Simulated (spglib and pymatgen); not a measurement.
**Gd₂Co₁₇ in P6₃/mmc**

Space group P6₃/mmc (No. 194); a = 8.2295 Å, b = 8.2295 Å, c = 7.9779 Å, α = 90.00°, β = 90.00°, γ = 120.00°

| atom | site | symmetry | x | y | z |
|---|---|---|---|---|---|
| Gd | 2b | -6m2 | 0.0000 | 0.0000 | 0.2500 |
| Gd | 2d | -6m2 | 0.6667 | 0.3333 | 0.2500 |
| Co | 4f | 3m. | 0.3333 | 0.6667 | 0.1083 |
| Co | 6g | .2/m. | 0.5000 | 0.5000 | 0.5000 |
| Co | 12j | m.. | 0.0472 | 0.3764 | 0.2500 |
| Co | 12k | .m. | 0.3321 | 0.1661 | 0.0201 |

Problem. Describe the stacking of atomic layers parallel to (110) and the surface mesh of an ideal cut.

Solution. Surface mesh 7.978 Å × 14.254 Å, angle 90.0°, area 113.72 Å². The stacking repeats (up to a lateral shift) every 4.115 Å. Layers (atoms within 0.1 Å grouped), per mesh:

```json
[
 {"layer": "1", "height (Å)": "0.03", "atoms": "Co4", "gap to next (Å)": "0.56"},
 {"layer": "2", "height (Å)": "0.58", "atoms": "Co2", "gap to next (Å)": "0.31"},
 {"layer": "3", "height (Å)": "0.90", "atoms": "Co12", "gap to next (Å)": "0.31"},
 {"layer": "4", "height (Å)": "1.21", "atoms": "Co2", "gap to next (Å)": "0.56"},
 {"layer": "5", "height (Å)": "1.77", "atoms": "Co4", "gap to next (Å)": "1.19"},
 {"layer": "6", "height (Å)": "2.95", "atoms": "Gd4 Co10", "gap to next (Å)": "1.19"}
]
```

Structure: Materials Project mp-1201816, relaxed with DFT. By spglib and pymatgen, symprec 0.01 Å.
